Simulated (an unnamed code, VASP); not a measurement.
**GeH2: VASP beside the unnamed code**

One calculation is typed for both programs; each brings its own data sets. How far apart do they land? The cell is generated by rule, not measured, and may not be a known phase. The cell is taken from a series of runs on this material, whose earlier steps may have relaxed, scaled, displaced or heated it; both programs get it as it stands.

Method: plane waves, with VASP 6.6.1 beside it; PBEsol, in the unnamed code.

The structure was built from a prototype and need not be the compound's stable phase.

## Step 1: The structure

The structure is tetragonal, space group P4/mmm (No. 123). The conventional cell has a = 3.546 Å, b = 3.546 Å, c = 2.611 Å, α = 90.00°, β = 90.00°, γ = 90.00°. Ge has 4 H at 1.77 Å nearest. H has 2 Ge at 1.77 Å nearest. Farther neighbours are not listed.

Coordinates:

```xyz
3
Lattice="3.5457 0.0000 0.0000 0.0000 3.5457 0.0000 0.0000 0.0000 2.6112" Properties=species:S:1:pos:R:3 pbc="T T T"
Ge    1.7729    1.7729    0.0000
H     0.0000    1.7729    0.0000
H     1.7729    0.0000    0.0000
```

## Step 2: VASP: zone-centre phonons, PBEsol

Second derivatives magnify differences that forces hide, and they need a tight electronic threshold.

Lines of VASP's logs that name or quote its potential files are left out.

The input, INCAR:

```
SYSTEM = GeH2
PREC = Accurate
ENCUT = 500
EDIFF = 1E-08
NELM = 120
ISMEAR = 1
SIGMA = 0.15
LREAL = .FALSE.
ALGO = Normal
GGA = PS
NBANDS = 14
LORBIT = 11
LWAVE = .FALSE.
LCHARG = .FALSE.
ISIF = 2
IBRION = 8
LASPH = .TRUE.
GGA_COMPAT = .FALSE.
KPAR = 2
```

The input, POSCAR:

```
GeH2
1.0
    3.5457296095      0.0000000000      0.0000000000
    0.0000000000      3.5457296095      0.0000000000
    0.0000000000      0.0000000000      2.6112291793
Ge H
1 2
Direct
    0.5000000000      0.5000000000      0.0000000000
    0.0000000000      0.5000000000      0.0000000000
    0.5000000000      0.0000000000      0.0000000000
```

The input, KPOINTS:

```
Automatic mesh
0
Gamma
10 10 14
0 0 0
```

PAW data sets: Ge_d and H (PBE family, release 64).

Started as:

```console
$ mpirun -np 2 vasp_std
```

Numbers of over 12 decimals in the logs are rounded to 6 here.

Output:

```text
[banner, memory and clock lines left out]
running    2 mpi-ranks, on    1 nodes
 distrk:  each k-point on    1 cores,    2 groups
 distr:  one band on    1 cores,    1 groups

 POSCAR found type information on POSCAR GeH
 POSCAR found :  2 types and       3 ions
|                                                                             |
|               ----> ADVICE to this user running VASP <----                  |
|                                                                             |
|     You enforced a specific xc type in the INCAR file but a different       |
|     [... a line on the potential file left out ...]
|     I HOPE YOU KNOW WHAT YOU ARE DOING!                                     |
|                                                                             |

 LDA part: xc-table for (Slater+PW92), standard interpolation
 POSCAR, INCAR and KPOINTS ok, starting setup
 FFT: planning ... GRIDC
 FFT: planning ... GRID_SOFT
 FFT: planning ... GRID
 WAVECAR not read
 entering main loop
       N       E                     dE             d eps       ncg     rms          rms(c)
DAV:   1     0.798950101445E+02    0.79895E+02   -0.80518E+03  4918   0.257E+03
DAV:   2    -0.131960017609E+01   -0.81215E+02   -0.76286E+02  5106   0.441E+02
DAV:   3    -0.106360316353E+02   -0.93164E+01   -0.92709E+01  5736   0.914E+01
DAV:   4    -0.108486959579E+02   -0.21266E+00   -0.21264E+00  5430   0.151E+01
DAV:   5    -0.108517655519E+02   -0.30696E-02   -0.30696E-02  5784   0.212E+00    0.349E+00
DAV:   6    -0.106571156379E+02    0.19465E+00   -0.87793E-02  6802   0.468E+00    0.182E+00
DAV:   7    -0.106017448702E+02    0.55371E-01   -0.77971E-02  6078   0.253E+00    0.312E-01
DAV:   8    -0.106022025029E+02   -0.45763E-03   -0.15036E-02  5680   0.201E+00    0.732E-02
DAV:   9    -0.106022548424E+02   -0.52339E-04   -0.12878E-03  5960   0.788E-01    0.477E-02
DAV:  10    -0.106024028788E+02   -0.14804E-03   -0.16873E-04  4878   0.100E-01    0.141E-02
DAV:  11    -0.106024226311E+02   -0.19752E-04   -0.29731E-05  5250   0.392E-02    0.490E-03
DAV:  12    -0.106024225486E+02    0.82440E-07   -0.11230E-06  5664   0.117E-02    0.206E-03
DAV:  13    -0.106024229825E+02   -0.43390E-06   -0.80888E-07  4938   0.602E-03    0.396E-04
DAV:  14    -0.106024229737E+02    0.87912E-08   -0.16162E-08  5532   0.110E-03
   1 F= -.10602423E+02 E0= -.10601933E+02  d E =-.146984E-02
 Linear response reoptimize wavefunctions to high precision
DAV:   1    -0.106024229850E+02   -0.11220E-07   -0.28814E-09  5188   0.422E-04
DAV:   2    -0.106024229850E+02   -0.37744E-10   -0.25816E-10  3666   0.102E-04
 Linear response DOF=           5
 Linear response progress:
  Degree of freedom:   1/  5
       N       E                     dE             d eps       ncg     rms          rms(c)
RMM:   1    -0.190130531415E+00   -0.19013E+00    0.71677E+00  9501   0.504E+01
RMM:   2    -0.198878756098E+00   -0.87482E-02   -0.11843E-02 14477   0.913E-01    0.845E-02
RMM:   3    -0.199038178896E+00   -0.15942E-03   -0.29010E-04 14627   0.157E-01    0.494E-02
RMM:   4    -0.199244791788E+00   -0.20661E-03   -0.40867E-05 15143   0.601E-02    0.498E-03
RMM:   5    -0.199200976922E+00    0.43815E-04   -0.34804E-06 15562   0.133E-02    0.125E-03
RMM:   6    -0.199194843296E+00    0.61336E-05   -0.66931E-07 15927   0.409E-03    0.844E-04
RMM:   7    -0.199187868262E+00    0.69750E-05   -0.20150E-07 14730   0.164E-03    0.269E-04
RMM:   8    -0.199189256374E+00   -0.13881E-05   -0.79466E-08 16024   0.774E-04    0.354E-05
RMM:   9    -0.199189113129E+00    0.14324E-06    0.30670E-07 16072   0.400E-04    0.218E-05
RMM:  10    -0.199189117479E+00   -0.43494E-08    0.13973E-06 15880   0.235E-04    0.623E-06
RMM:  11    -0.199189084329E+00    0.33150E-07    0.13404E-06 16429   0.148E-04    0.601E-06
RMM:  12    -0.199189068592E+00    0.15736E-07    0.78120E-07 14939   0.100E-04    0.487E-06
RMM:  13    -0.199189046031E+00    0.22561E-07    0.26022E-07 14316   0.713E-05    0.262E-06
RMM:  14    -0.199189016066E+00    0.29965E-07    0.69255E-08 14409   0.531E-05    0.154E-06
RMM:  15    -0.199189028653E+00   -0.12587E-07    0.19841E-08 10750   0.402E-05    0.226E-07
RMM:  16    -0.199189027725E+00    0.92770E-09    0.13750E-08  7188   0.321E-05    0.270E-07
 first order change of Fermi-energy  -0.18012E-03
 force on displaced ion       1 direction 1 :  -2.369   0.000   0.000
 Linear response progress:
  Degree of freedom:   2/  5
       N       E                     dE             d eps       ncg     rms          rms(c)
RMM:   1    -0.174815828641E+00   -0.17482E+00    0.79240E+00  5475   0.534E+01
RMM:   2    -0.179814021380E+00   -0.49982E-02   -0.94555E-03  8209   0.819E-01    0.422E-02
RMM:   3    -0.179609228054E+00    0.20479E-03   -0.28916E-04  8397   0.166E-01    0.244E-02
RMM:   4    -0.179350555926E+00    0.25867E-03   -0.30971E-05  8801   0.597E-02    0.449E-03
RMM:   5    -0.179334094567E+00    0.16461E-04   -0.23864E-06  8704   0.131E-02    0.110E-03
RMM:   6    -0.179339187445E+00   -0.50929E-05   -0.25049E-07  8635   0.365E-03    0.241E-04
RMM:   7    -0.179338249589E+00    0.93786E-06   -0.60187E-08  9100   0.131E-03    0.127E-04
RMM:   8    -0.179337581860E+00    0.66773E-06   -0.14944E-08  9045   0.520E-04    0.186E-05
RMM:   9    -0.179337644350E+00   -0.62491E-07   -0.26392E-09  9385   0.229E-04    0.175E-05
RMM:  10    -0.179337751743E+00   -0.10739E-06   -0.43590E-10  9175   0.124E-04    0.449E-06
RMM:  11    -0.179337738544E+00    0.13198E-07    0.41631E-10  9081   0.740E-05    0.401E-06
RMM:  12    -0.179337757478E+00   -0.18933E-07   -0.29143E-09  8212   0.498E-05    0.211E-06
RMM:  13    -0.179337768758E+00   -0.11280E-07   -0.14036E-09  7972   0.372E-05    0.741E-07
RMM:  14    -0.179337770321E+00   -0.15636E-08    0.35064E-10  5043   0.293E-05    0.832E-07
 first order change of Fermi-energy  -0.32194E-03
 force on displaced ion       1 direction 3 :   0.000   0.000  -1.574
 Linear response progress:
  Degree of freedom:   3/  5
       N       E                     dE             d eps       ncg     rms          rms(c)
RMM:   1    -0.187504482209E-01   -0.18750E-01    0.37567E-03 14648   0.681E-01
RMM:   2    -0.173373666446E-01    0.14131E-02   -0.13323E-03 14588   0.171E-01    0.124E-01
RMM:   3    -0.176479727760E-01   -0.31061E-03   -0.86900E-05 13415   0.760E-02    0.681E-02
RMM:   4    -0.183937862621E-01   -0.74581E-03   -0.83763E-05 14436   0.688E-02    0.106E-02
RMM:   5    -0.185381926958E-01   -0.14441E-03   -0.40602E-06 14760   0.154E-02    0.111E-03
RMM:   6    -0.185353628800E-01    0.28298E-05   -0.96835E-08 14881   0.234E-03    0.751E-04
RMM:   7    -0.185369072202E-01   -0.15443E-05   -0.11336E-08 15151   0.784E-04    0.133E-04
RMM:   8    -0.185371606903E-01   -0.25347E-06   -0.36148E-10 14446   0.156E-04    0.343E-05
RMM:   9    -0.185369982127E-01    0.16248E-06   -0.15753E-10 15351   0.824E-05    0.866E-06
RMM:  10    -0.185369912210E-01    0.69917E-08   -0.96234E-11 14519   0.127E-05    0.618E-06
 first order change of Fermi-energy   0.33548E-05
 force on displaced ion       2 direction 1 :  -3.825   0.000   0.000
 Linear response progress:
  Degree of freedom:   4/  5
       N       E                     dE             d eps       ncg     rms          rms(c)
RMM:   1    -0.154435085142E-01   -0.15444E-01   -0.89216E-03 15084   0.449E-01
RMM:   2    -0.151907676678E-01    0.25274E-03   -0.21547E-04 14021   0.803E-02    0.620E-02
RMM:   3    -0.154482498177E-01   -0.25748E-03   -0.19550E-05 14525   0.253E-02    0.359E-02
RMM:   4    -0.159150603709E-01   -0.46681E-03   -0.25305E-05 14924   0.246E-02    0.279E-03
RMM:   5    -0.159432388052E-01   -0.28178E-04   -0.40581E-07 14784   0.561E-03    0.367E-04
RMM:   6    -0.159419133505E-01    0.13255E-05   -0.14131E-08 15167   0.878E-04    0.220E-04
RMM:   7    -0.159425301461E-01   -0.61680E-06   -0.10472E-09 15270   0.235E-04    0.267E-05
RMM:   8    -0.159426225417E-01   -0.92396E-07   -0.18562E-10 15162   0.375E-05    0.812E-06
RMM:   9    -0.159426108583E-01    0.11683E-07   -0.18450E-10 15228   0.168E-05    0.914E-07
RMM:  10    -0.159426071406E-01    0.37177E-08   -0.18701E-10 11977   0.450E-06    0.514E-07
 first order change of Fermi-energy  -0.43006E-03
 force on displaced ion       2 direction 2 :   0.000  -1.311   0.000
 Linear response progress:
  Degree of freedom:   5/  5
       N       E                     dE             d eps       ncg     rms          rms(c)
RMM:   1    -0.146924361977E-01   -0.14692E-01   -0.59766E-03 14890   0.431E-01
RMM:   2    -0.144884843037E-01    0.20395E-03   -0.16774E-04 14095   0.649E-02    0.609E-02
RMM:   3    -0.147630242887E-01   -0.27454E-03   -0.10606E-05 14593   0.201E-02    0.361E-02
RMM:   4    -0.152812955281E-01   -0.51827E-03   -0.14344E-05 14796   0.198E-02    0.140E-03
RMM:   5    -0.152933387471E-01   -0.12043E-04   -0.14016E-07 15063   0.291E-03    0.398E-04
RMM:   6    -0.152900193593E-01    0.33194E-05   -0.28616E-09 15288   0.419E-04    0.164E-04
RMM:   7    -0.152904097388E-01   -0.39038E-06   -0.62165E-10 15216   0.157E-04    0.158E-05
RMM:   8    -0.152905399383E-01   -0.13020E-06   -0.98740E-11 14680   0.225E-05    0.555E-06
RMM:   9    -0.152905513777E-01   -0.11439E-07   -0.81347E-11 15249   0.141E-05    0.143E-06
RMM:  10    -0.152905491807E-01    0.21970E-08   -0.13691E-10 11825   0.388E-06    0.327E-07
 first order change of Fermi-energy  -0.39651E-03
 force on displaced ion       2 direction 3 :   0.000   0.000  -0.852
 Linear response finished
```

OUTCAR, selected parts (step 2):

```text
ion  position               nearest neighbor table
   1  0.500  0.500  0.000-   2 1.77   3 1.77   3 1.77   2 1.77
   2  0.000  0.500  0.000-   1 1.77   1 1.77
   3  0.500  0.000  0.000-   1 1.77   1 1.77

  LATTYP: Found a simple tetragonal cell.
 ALAT       =     3.5457296095
 C/A-ratio  =     0.7364434029

 Subroutine GETGRP returns: Found 16 space group operations
 (whereof 16 operations were pure point group operations)

The static configuration has the point symmetry D_4h.

 Found    168 irreducible k-points:

   k-points           NKPTS =    168   k-points in BZ     NKDIM =    168   number of bands    NBANDS=     14

   dimension x,y,z NGX =    28 NGY =   28 NGZ =   20
   dimension x,y,z NGXF=    56 NGYF=   56 NGZF=   40

   ENCUT  =  500.0 eV  36.75 Ry    6.06 a.u.   6.46  6.46  4.76*2*pi/ulx,y,z

   NELECT =      16.0000    total number of electrons

 k-points in reciprocal lattice and weights: Automatic mesh
   0.00000000  0.00000000  0.00000000       0.001
   0.10000000  0.00000000  0.00000000       0.003
   0.20000000  0.00000000  0.00000000       0.003
   0.30000000  0.00000000  0.00000000       0.003
   0.40000000  0.00000000  0.00000000       0.003
   0.50000000  0.00000000  0.00000000       0.001
   0.10000000  0.10000000  0.00000000       0.003
   0.20000000  0.10000000  0.00000000       0.006
   0.30000000  0.10000000  0.00000000       0.006
[...]
0.50000000  0.40000000  0.50000000       0.003
   0.50000000  0.50000000  0.50000000       0.001

 average (electrostatic) potential at core
       1 -75.9662       2 -33.5746       3 -33.5746

  Total       -0.0503466     -0.0503466     -0.0340709      0.0000000      0.0000000      0.0000000
  in kB       -2.4571109     -2.4571109     -1.6627913      0.0000000      0.0000000      0.0000000
  external PRESSURE =      -2.1923377 kB  Pullay stress =       0.0000000 kB

  energy-cutoff  :      500.00
  volume of cell :       32.83
      direct lattice vectors                 reciprocal lattice vectors
     3.545729609  0.000000000  0.000000000     0.282029402  0.000000000  0.000000000
     0.000000000  3.545729609  0.000000000     0.000000000  0.282029402  0.000000000
     0.000000000  0.000000000  2.611229179     0.000000000  0.000000000  0.382961407

 POSITION                                       TOTAL-FORCE (eV/Angst)
 -----------------------------------------------------------------------------------
      1.77286      1.77286      0.00000         0.000000      0.000000      0.000000
      0.00000      1.77286      0.00000         0.000000      0.000000      0.000000
      1.77286      0.00000      0.00000         0.000000      0.000000      0.000000
 -----------------------------------------------------------------------------------
    total drift:                                0.000000      0.000000      0.000000

 Eigenvectors and eigenvalues of the dynamical matrix
 ----------------------------------------------------

   1 f  =   32.913109 THz   206.799162 2PiTHz 1097.863137 cm-1   136.117620 meV
             X         Y         Z           dx          dy          dz
      1.772865  1.772865  0.000000    -0.003161   -0.060512   -0.000000
      0.000000  1.772865  0.000000     0.047766   -0.396905   -0.000000
      1.772865  0.000000  0.000000    -0.020734    0.914376   -0.000000

   2 f  =   32.913109 THz   206.799162 2PiTHz 1097.863137 cm-1   136.117620 meV
             X         Y         Z           dx          dy          dz
      1.772865  1.772865  0.000000    -0.060512    0.003161    0.000000
      0.000000  1.772865  0.000000     0.914376    0.020734    0.000000
      1.772865  0.000000  0.000000    -0.396905   -0.047766    0.000000

   3 f  =   15.145528 THz    95.162157 2PiTHz  505.200422 cm-1    62.636841 meV
             X         Y         Z           dx          dy          dz
      1.772865  1.772865  0.000000     0.000000    0.000000    0.000000
      0.000000  1.772865  0.000000    -0.000000   -0.000000   -0.707107
      1.772865  0.000000  0.000000    -0.000000   -0.000000    0.707107

   4 f  =   13.878448 THz    87.200860 2PiTHz  462.935192 cm-1    57.396623 meV
             X         Y         Z           dx          dy          dz
      1.772865  1.772865  0.000000     0.000000    0.000000    0.165860
      0.000000  1.772865  0.000000    -0.000000   -0.000000   -0.697313
      1.772865  0.000000  0.000000    -0.000000   -0.000000   -0.697313

   5 f  =   13.416687 THz    84.299531 2PiTHz  447.532507 cm-1    55.486934 meV
             X         Y         Z           dx          dy          dz
      1.772865  1.772865  0.000000    -0.142614   -0.043342    0.000000
      0.000000  1.772865  0.000000     0.368759    0.264790   -0.000000
      1.772865  0.000000  0.000000     0.871278    0.112070   -0.000000

   6 f  =   13.416687 THz    84.299531 2PiTHz  447.532507 cm-1    55.486934 meV
             X         Y         Z           dx          dy          dz
      1.772865  1.772865  0.000000    -0.043342    0.142614    0.000000
      0.000000  1.772865  0.000000     0.112070   -0.871278   -0.000000
      1.772865  0.000000  0.000000     0.264790   -0.368759    0.000000

   7 f/i=    0.030027 THz     0.188667 2PiTHz    1.001605 cm-1     0.124183 meV
             X         Y         Z           dx          dy          dz
      1.772865  1.772865  0.000000     0.000000    0.000000   -0.986149
      0.000000  1.772865  0.000000     0.000000    0.000000   -0.117280
      1.772865  0.000000  0.000000     0.000000    0.000000   -0.117280

   8 f/i=    0.040868 THz     0.256783 2PiTHz    1.363220 cm-1     0.169018 meV
             X         Y         Z           dx          dy          dz
      1.772865  1.772865  0.000000     0.073562    0.984225    0.000000
      0.000000  1.772865  0.000000     0.008528    0.112810    0.000000
      1.772865  0.000000  0.000000     0.008431    0.114102    0.000000

   9 f/i=    0.040868 THz     0.256783 2PiTHz    1.363220 cm-1     0.169018 meV
             X         Y         Z           dx          dy          dz
      1.772865  1.772865  0.000000    -0.984225    0.073562   -0.000000
      0.000000  1.772865  0.000000    -0.114102    0.008431   -0.000000
      1.772865  0.000000  0.000000    -0.112810    0.008528   -0.000000

 ELASTIC MODULI CONTR FROM IONIC RELAXATION (kBar)
 Direction    XX          YY          ZZ          XY          YZ          ZX
 --------------------------------------------------------------------------------
 XX           0.0000      0.0000      0.0000      0.0000      0.0000      0.0000
 YY           0.0000      0.0000      0.0000      0.0000      0.0000      0.0000
 ZZ           0.0000      0.0000      0.0000      0.0000      0.0000      0.0000
 XY           0.0000      0.0000      0.0000      0.0000      0.0000      0.0000
 YZ           0.0000      0.0000      0.0000      0.0000      0.0000      0.0000
 ZX           0.0000      0.0000      0.0000      0.0000      0.0000      0.0000
 --------------------------------------------------------------------------------
```

(Continued in part 2 of 2.)

[Lines on the potential files, build, host, timing and source positions are cut from VASP's logs without a mark.]

[Logs are printed without paths, hosts, clocks, repeated set-up lines and the standing remarks that a program may print on its own settings, such as how far it seeks lower states.]

[Hosts, paths, dates, database ids (printed as entryN), source tags and the programs' standing remarks are cut or masked in the printed files.]

[VASP runs that did not converge can be left out without a line of their own.]
